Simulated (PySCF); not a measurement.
Gas-phase reaction: InH₃ + 3 HBr + 3 C₆H₆ = InBr₃ + 6 C₃H₄ (propyne)

Energies from PySCF, thermal terms from the rigid-rotor harmonic-oscillator model, ideal gas at 1 bar. † marks an energy on the PBE0/def2-TZVP geometry and frequencies; other levels use their own. CCSD(T) freezes the core. All species are closed-shell singlets. In: scalar-relativistic def2 core potential, no spin-orbit coupling. Br: all electrons, no relativistic terms. InH₃: computed as isolated molecules; such fragments, hydroxides, amides, oligomers or adducts are transient or little studied in the gas. CCSD(T) isn't extrapolated to the basis-set limit. The harmonic model lacks anharmonicity and excited electronic states, which grow with temperature; levels with a mode under 35 cm⁻¹ are left out. Soft modes under 120 cm⁻¹ make the harmonic entropy rough for InBr₃.

ΔH° and ΔS° at 298 K: BLYP/def2-TZVP† 484 kJ, 225 J/K; CCSD(T)/def2-SVP† 570 kJ, 225 J/K; M06-2X/def2-TZVP† 462 kJ, 225 J/K; PBE/def2-SVP 687 kJ, 231 J/K; PBE0/def2-TZVP 619 kJ, 225 J/K.

### Question
With the heat capacities included, give log10 K (1 bar) at 500, 600, 800, 1800, 2500 K from BLYP/def2-TZVP†, CCSD(T)/def2-SVP†, M06-2X/def2-TZVP†, PBE/def2-SVP, PBE0/def2-TZVP.

### Answer
| T (K) | BLYP/def2-TZVP† | CCSD(T)/def2-SVP† | M06-2X/def2-TZVP† | PBE/def2-SVP | PBE0/def2-TZVP |
|---|---|---|---|---|---|
| 500 | -38.5 | -47.5 | -36.3 | -59.4 | -52.7 |
| 600 | -29.9 | -37.5 | -28.1 | -47.3 | -41.7 |
| 800 | -19.2 | -24.9 | -17.8 | -32.2 | -28.1 |
| 1800 | -1.7 | -4.2 | -1.1 | -7.2 | -5.6 |
| 2500 | 2.1 | 0.3 | 2.5 | -1.8 | -0.8 |
